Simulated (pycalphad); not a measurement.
**Effect of Li content in Al-Li-Cu**

All values are pycalphad results on the COST 507 light-alloy database (1999) (1 atm), not direct measurements. The database dates from 1999; later assessments differ in places, in temperatures and in the compounds included. Phase fractions are per mole of atoms.

| alloy | liquidus (°C) | first solid | solidus (°C) | phases at 202 °C |
|---|---|---|---|---|
| Al-0.1152Li-5.226Cu (wt.%) | 647 | fcc | 551 | fcc 0.93, ALCULI_TB 0.05, ALCU_THETA 0.02 |
| Al-0.1529Li-5.232Cu (wt.%) | 647 | fcc | 550 | fcc 0.93, ALCULI_TB 0.07, ALCU_THETA under 0.01 |
| Al-0.3071Li-5.255Cu (wt.%) | 647 | fcc | 546 | fcc 0.93, ALCULI_TB 0.06, ALCULI_T1 0.01 |
| Al-0.6197Li-5.302Cu (wt.%) | 647 | fcc | 537 | fcc 0.91, ALCULI_T1 0.08, ALCULI_TB 0.01 |

Database names, with the compositions (at.%) that they take in these runs: ALCU_THETA: Al 67 Cu 32; ALCULI_TB: Al 60 Cu 32 Li 8; ALCULI_T1: Al 50 Li 25 Cu 25.
